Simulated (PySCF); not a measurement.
Gas-phase reaction: 2 SrCl + 2 F → 2 SrF + Cl₂

Energies from PySCF, thermal terms from the rigid-rotor harmonic-oscillator model, ideal gas at 1 bar. 'Table' is the NASA 1993 thermochemical table (part measured, part estimated). † marks an energy on the PBE0/def2-TZVP geometry and frequencies; other levels use their own. CCSD(T) freezes the core. Open shells (unrestricted): SrCl (multiplicity 2), F (multiplicity 2, electronic degeneracy 6), SrF (multiplicity 2); the rest are closed-shell singlets. Spin-orbit splitting is ignored; it lowers the true energy and changes the entropy of F. Sr: scalar-relativistic def2 core potential, no spin-orbit coupling. For this reaction the table lies outside the span of B3LYP, CCSD(T), M06-2X, MP2, PBE0, r2SCAN, ωB97M-V, ωB97X-V in their largest bases here; which side is off was not settled. CCSD(T) isn't extrapolated to the basis-set limit; its ΔH°(298 K) is -382.1 kJ in def2-SVP and -441.9 kJ in def2-TZVPP. The harmonic model lacks anharmonicity and excited electronic states, which grow with temperature; levels with a mode under 35 cm⁻¹ are left out. The table's entry may be an old estimate for SrCl, SrF (not checked at source).

log10 K (1 bar standard state):

```json
[
 {"T (K)": "600", "table": "37.2", "BLYP/def2-TZVP†": "39.1", "CCSD(T)/def2-SVP†": "26.7", "PBE/def2-SVP": "38.1"},
 {"T (K)": "800", "table": "26.2", "BLYP/def2-TZVP†": "27.7", "CCSD(T)/def2-SVP†": "18.3", "PBE/def2-SVP": "26.9"},
 {"T (K)": "1200", "table": "15.2", "BLYP/def2-TZVP†": "16.1", "CCSD(T)/def2-SVP†": "9.9", "PBE/def2-SVP": "15.7"},
 {"T (K)": "1800", "table": "7.8", "BLYP/def2-TZVP†": "8.4", "CCSD(T)/def2-SVP†": "4.3", "PBE/def2-SVP": "8.1"},
 {"T (K)": "2000", "table": "6.3", "BLYP/def2-TZVP†": "6.9", "CCSD(T)/def2-SVP†": "3.1", "PBE/def2-SVP": "6.6"}
]
```
Ten kJ in ΔG° is worth 0.87 decades in K at 600 K and 0.26 at 2000 K.
